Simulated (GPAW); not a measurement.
# Settings that the conductance of butane-1,4-dithiol between two Au chains needs, part 5 of 5

Aim: the cheapest settings that leave the conductance of butane-1,4-dithiol between two Au chains unchanged.

GPAW 26.7.0; GPAW LCAO, PAW setups; Landauer transmission from Green's functions with principal layers (ASE), zero bias.

So far. Step 18 (Varying the width of the vacuum box): The conductance, 0.337 G₀, lies 0.6 % below that of the base run. Step 19 (Width of the vacuum box): The conductance, 0.342 G₀, lies 0.9 % above that of the base run.

### Step 20. Width of the vacuum box, box 12.6 × 11.3 Å

The cell differs from the one that the last finished run ended in (a 9.135 → 12.635 Å, b 7.759 → 11.259 Å).

run.py

```python
import json
import numpy as np
from ase import Atoms
from ase.transport.calculators import TransportCalculator
from gpaw import GPAW, FermiDirac
from gpaw.lcao.tools import get_lcao_hamiltonian
from scipy.linalg import eigh

# The junction with lead layers at both ends, along the third cell vector
device = Atoms(
    ['Au', 'Au', 'Au', 'Au', 'Au', 'S', 'H', 'C', 'H', 'H', 'C', 'H', 'H', 'C', 'H', 'H', 'C', 'H', 'S', 'Au', 'Au', 'Au', 'Au', 'Au'],
    positions=[
        [6.31745, 5.62935, 1.30000],
        [6.31745, 5.62935, 3.90000],
        [6.31745, 5.62935, 6.50000],
        [6.31745, 5.62935, 9.10000],
        [6.31745, 5.62935, 11.70000],
        [5.30101, 4.90718, 13.69194],
        [4.98386, 6.70307, 15.25077],
        [5.13891, 5.62417, 15.35172],
        [7.27102, 5.75775, 15.69905],
        [4.25001, 5.19628, 15.82608],
        [6.38369, 5.33342, 16.18574],
        [6.53962, 4.25001, 16.26481],
        [6.09530, 7.00869, 17.51381],
        [6.25123, 5.92528, 17.59288],
        [8.38491, 6.06241, 17.95255],
        [5.36390, 5.50096, 18.07957],
        [7.49601, 5.63453, 18.42690],
        [7.65105, 4.55563, 18.52785],
        [7.33390, 6.35152, 20.08669],
        [6.31745, 5.62935, 22.07862],
        [6.31745, 5.62935, 24.67862],
        [6.31745, 5.62935, 27.27862],
        [6.31745, 5.62935, 29.87862],
        [6.31745, 5.62935, 32.47862]],
    cell=[[12.63491, 0.0, 0.0], [0.0, 11.25869, 0.0], [0.0, 0.0, 33.77862]],
    pbc=True)

# One principal layer of the lead: the first 3 atoms of the device
lead = Atoms(
    ['Au', 'Au', 'Au'],
    positions=[
        [6.31745, 5.62935, 1.30000],
        [6.31745, 5.62935, 3.90000],
        [6.31745, 5.62935, 6.50000]],
    cell=[[12.63491, 0.0, 0.0], [0.0, 11.25869, 0.0], [0.0, 0.0, 7.8]],
    pbc=True)

settings = dict(mode='lcao', basis='szp(dzp)', xc='LDA', h=0.2,
                occupations=FermiDirac(0.1), maxiter=250,
                mixer=dict(beta=0.1, nmaxold=8, weight=100.0),
                convergence=dict(density=0.0001))
energies = np.arange(-2, 2 + 1e-9, 0.05)
eta = 0.0001
n1, n2 = 1, 1
# k and -k transmit alike, so half of the mesh across the current serves
mesh = [(i, j) for i in range(n1) for j in range(n2) if (i, j) <= (-i % n1, -j % n2)]
weights = np.array([1 if (i, j) == (-i % n1, -j % n2) else 2 for i, j in mesh]) / (n1 * n2)

# [... helper functions left out ...]
fermi_lead = ground_state(lead, (1, 1, 15), 'lead.txt')
fermi_device = ground_state(device, (1, 1, 3), 'device.txt')
# [... loop over the mesh left out, but for ...]
        # Shift the lead onto the potential of the device's first layer
        shift = ((H[:, 0, 0] - H0[:, 0, 0]) / S0[0, 0]).real.mean()
# [...]
kT = 8.617333e-5 * 500
bias = [0.1, 0.2, 0.5, 1.0, 1.5, 2.0]
# [... integrals and printing left out ...]
```

On the command line:

```sh
OMP_NUM_THREADS=1 OPENBLAS_NUM_THREADS=2 python run.py
```

Log:

```text
basis functions: device 176, principal layer 27
Fermi level: lead -5.3280 eV, device -5.0433 eV; lead shifted by -0.0350 eV
largest coupling past the next layer 2.29e-07 eV, largest misfit of the first layer 0.086 eV
  E-E_F (eV)   T (one spin)  [channel counts left out]
    -2.000    3.3734e-02
    -1.950    2.8935e-02
    -1.900    2.5528e-02
[...]
1.950    1.5253e-04
     2.000    1.5358e-04
conductance at 500 K: 0.33145 G0 a cell; thermopower 124 uV/K
current from the zero-bias T(E) at 0.1 V: 2.6123 uA
current from the zero-bias T(E) at 0.2 V: 5.4308 uA
current from the zero-bias T(E) at 0.5 V: 14.089 uA
current from the zero-bias T(E) at 1.0 V: 19.602 uA
current from the zero-bias T(E) at 1.5 V: 20.724 uA
current from the zero-bias T(E) at 2.0 V: 22.198 uA
```

Run time: 72 s. Hardware: 2 threads of Intel Xeon Platinum 8559C (Emerald Rapids), shared host; peak memory 1.6 GiB.

The conductance, 0.331 G₀, lies 2.2 % below that of the base run.

### Step 21. Varying the width of the vacuum box, box 14.6 × 13.3 Å

The cell differs from the one that the last finished run ended in (a 12.635 → 14.635 Å, b 11.259 → 13.259 Å).

run.py

```python
import json
import numpy as np
from ase import Atoms
from ase.transport.calculators import TransportCalculator
from gpaw import GPAW, FermiDirac
from gpaw.lcao.tools import get_lcao_hamiltonian
from scipy.linalg import eigh

# The junction with lead layers at both ends, along the third cell vector
device = Atoms(
    ['Au', 'Au', 'Au', 'Au', 'Au', 'S', 'H', 'C', 'H', 'H', 'C', 'H', 'H', 'C', 'H', 'H', 'C', 'H', 'S', 'Au', 'Au', 'Au', 'Au', 'Au'],
    positions=[
        [7.31745, 6.62935, 1.30000],
        [7.31745, 6.62935, 3.90000],
        [7.31745, 6.62935, 6.50000],
        [7.31745, 6.62935, 9.10000],
        [7.31745, 6.62935, 11.70000],
        [6.30101, 5.90718, 13.69194],
        [5.98386, 7.70307, 15.25077],
        [6.13891, 6.62417, 15.35172],
        [8.27102, 6.75775, 15.69905],
        [5.25001, 6.19628, 15.82608],
        [7.38369, 6.33342, 16.18574],
        [7.53962, 5.25001, 16.26481],
        [7.09530, 8.00869, 17.51381],
        [7.25123, 6.92528, 17.59288],
        [9.38491, 7.06241, 17.95255],
        [6.36390, 6.50096, 18.07957],
        [8.49601, 6.63453, 18.42690],
        [8.65105, 5.55563, 18.52785],
        [8.33390, 7.35152, 20.08669],
        [7.31745, 6.62935, 22.07862],
        [7.31745, 6.62935, 24.67862],
        [7.31745, 6.62935, 27.27862],
        [7.31745, 6.62935, 29.87862],
        [7.31745, 6.62935, 32.47862]],
    cell=[[14.63491, 0.0, 0.0], [0.0, 13.25869, 0.0], [0.0, 0.0, 33.77862]],
    pbc=True)

# One principal layer of the lead: the first 3 atoms of the device
lead = Atoms(
    ['Au', 'Au', 'Au'],
    positions=[
        [7.31745, 6.62935, 1.30000],
        [7.31745, 6.62935, 3.90000],
        [7.31745, 6.62935, 6.50000]],
    cell=[[14.63491, 0.0, 0.0], [0.0, 13.25869, 0.0], [0.0, 0.0, 7.8]],
    pbc=True)

settings = dict(mode='lcao', basis='szp(dzp)', xc='LDA', h=0.2,
                occupations=FermiDirac(0.1), maxiter=250,
                mixer=dict(beta=0.1, nmaxold=8, weight=100.0),
                convergence=dict(density=0.0001))
energies = np.arange(-2, 2 + 1e-9, 0.05)
eta = 0.0001
n1, n2 = 1, 1
# k and -k transmit alike, so half of the mesh across the current serves
mesh = [(i, j) for i in range(n1) for j in range(n2) if (i, j) <= (-i % n1, -j % n2)]
weights = np.array([1 if (i, j) == (-i % n1, -j % n2) else 2 for i, j in mesh]) / (n1 * n2)

# [... helper functions left out ...]
fermi_lead = ground_state(lead, (1, 1, 15), 'lead.txt')
fermi_device = ground_state(device, (1, 1, 3), 'device.txt')
# [... loop over the mesh left out, but for ...]
        # Shift the lead onto the potential of the device's first layer
        shift = ((H[:, 0, 0] - H0[:, 0, 0]) / S0[0, 0]).real.mean()
# [...]
kT = 8.617333e-5 * 500
bias = [0.1, 0.2, 0.5, 1.0, 1.5, 2.0]
# [... integrals and printing left out ...]
```

Log:

```text
basis functions: device 176, principal layer 27
Fermi level: lead -5.5001 eV, device -5.2272 eV; lead shifted by -0.0391 eV
largest coupling past the next layer 2.29e-07 eV, largest misfit of the first layer 0.089 eV
  E-E_F (eV)   T (one spin)  [channel counts left out]
    -2.000    3.3961e-02
    -1.950    2.9108e-02
    -1.900    2.5649e-02
[...]
1.950    1.5222e-04
     2.000    1.5327e-04
conductance at 500 K: 0.31445 G0 a cell; thermopower 118.5 uV/K
current from the zero-bias T(E) at 0.1 V: 2.4653 uA
current from the zero-bias T(E) at 0.2 V: 5.0816 uA
current from the zero-bias T(E) at 0.5 V: 13.342 uA
current from the zero-bias T(E) at 1.0 V: 18.76 uA
current from the zero-bias T(E) at 1.5 V: 19.876 uA
current from the zero-bias T(E) at 2.0 V: 21.367 uA
```

Wall time 93 s (2 threads); peak memory 2.1 GiB.

One spin. The transmission, zone mean by energy, zero at the Fermi level:

```
energy (eV)  transmission, zone mean
      -2.00                   0.0340
      -1.85                   0.0288
      -1.80                    0.332
      -1.70                  0.00428
      -1.60                  0.00215
      -1.45                  0.00125
      -1.30                  0.00122
      -1.20                    0.135
      -1.15                    0.114
      -1.05                    0.110
      -0.90                   0.0816
      -0.75                   0.0447
      -0.60                   0.0483
      -0.50                   0.0706
      -0.35                    0.235
      -0.20                    0.894
      -0.05                    0.622
       0.00                    0.296
       0.05                   0.0431
       0.20                  0.00387
       0.35                  0.00130
       0.50                   6.7e-4
       0.60                   4.9e-4
       0.75                   3.4e-4
       0.90                   2.6e-4
       1.05                   2.1e-4
       1.15                   1.9e-4
       1.30                   1.7e-4
       1.45                   1.6e-4
       1.60                   1.5e-4
       1.70                   1.5e-4
       1.85                   1.5e-4
       2.00                   1.5e-4
```

The conductance, 0.314 G₀, lies 7.2 % below that of the base run.

### Step 22. Convergence in the width of the vacuum box

The runs and the base run on one axis.

This step: convergence of the conductance (GPAW 26.7.0).

Conductance against width of the vacuum box:

```
width of the vacuum box (Å)  conductance (G₀)
                       5.30             0.322
                       6.30             0.337
                       7.80             0.342
                       9.30             0.339
                      11.30             0.331
                      13.30             0.314
```

### Step 23. Summary of results

| Quantity | Value |
| --- | --- |
| conductance at the base settings | 0.339 G₀ |
| range over the broadening (1.0e-6 to 0.05 eV) | 0.0298 to 0.341 G₀ |
| range over the periods in a principal layer (1 to 4) | 0.311 to 0.339 G₀ |
| range over the k-points along the lead (2 to 30) | 0.333 to 0.383 G₀ |
| range over the width of the vacuum box (5.3 to 13.3 Å) | 0.314 to 0.342 G₀ |

**Reading.** At the base settings the conductance, averaged at 500 K, is 0.339 G₀. In the broadening, 1.0e-4 eV already gives the conductance within 3 % of the finest value tried; currents at finite bias may need more. In the periods in a principal layer, 2 already gives the conductance within 3 % of the finest value tried; currents at finite bias may need more. In the k-points along the lead, 8 already gives the conductance within 3 % of the finest value tried; currents at finite bias may need more. In the width of the vacuum box, the last two values still differ by over 3 %, so convergence isn't shown. T is read at the junction's Fermi level after the lead is aligned to it, so the test of the lead's mesh is blind to a shift of the lead's own level, and the junction's own mesh wasn't varied. Over the ranges tried, the broadening moves it most, counted as a ratio. The geometry was built from estimated bond lengths and not relaxed, so the numbers describe this model structure. Spin-orbit coupling is left out, which matters for the heavy atoms here. Semilocal functionals put molecular levels too near the Fermi level, so such conductances usually come out too high, and chain electrodes have a sharper density of states than real ones. Energies count from the junction cell's Fermi level; in the run with T = 0.271 there, the aligned lead's own level lies at -0.031 eV, where T interpolates to 0.467; the finite cell leaves the answer open by at least that much. An evenly spaced straight chain is an idealisation: free chains tend to dimerise, zigzag or, where a band edge lies near the Fermi level, turn magnetic. The currents use the zero-bias T(E) throughout, which holds only while the bias is small against the distance to the nearest feature. Within about eight thermal energies of the Fermi level ln T(E) bends sharply from one computed energy to the next, or the lead's channel count changes, so the thermal averages, above all the thermopower, rest on an interpolation that may be rough.

[Logs are printed without paths, hosts, clocks, repeated set-up lines and the standing remarks that a program may print on its own settings, such as how far it seeks lower states.]

[Hosts, paths, dates, database ids (printed as entryN), source tags and the programs' standing remarks are cut or masked in the printed files.]
